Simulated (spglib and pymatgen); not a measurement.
NaTl2GaF6 in Fm-3m

```cif
data_F24Ga4Na4Tl8
_chemical_formula_sum 'Na4 Tl8 Ga4 F24'
_space_group_name_H-M_alt 'Fm-3m'
_space_group_IT_number 225
_space_group_name_Hall '-F 4 2 3'
_cell_length_a 8.56673
_cell_length_b 8.56673
_cell_length_c 8.56673
_cell_angle_alpha 90.000
_cell_angle_beta 90.000
_cell_angle_gamma 90.000
loop_
_atom_site_label
_atom_site_type_symbol
_atom_site_symmetry_multiplicity
_atom_site_Wyckoff_symbol
_atom_site_fract_x
_atom_site_fract_y
_atom_site_fract_z
_atom_site_occupancy
Na1 Na 4 b 0.50000 0.50000 0.50000 1
Tl1 Tl 8 c 0.25000 0.25000 0.25000 1
Ga1 Ga 4 a 0.00000 0.00000 0.00000 1
F1 F 24 e 0.00000 0.00000 0.22633 1
```

### Question
Decompose the zone-centre vibrations into irreducible representations and say which are IR or Raman active.

### Answer
Point group m-3m, 10 atoms in the primitive cell, 30 modes. Γ = A1g + Eg + T1g + 2T2g + 5T1u + T2u. Acoustic: T1u. IR active: 4T1u. Raman active: A1g + Eg + 2T2g. Silent: T1g + T2u. (Labels as in phonopy's character tables, standard setting.)

Coordinates from mp-989561 of the Materials Project (computed, not measured). (spglib and pymatgen; tolerance 0.01 Å.)
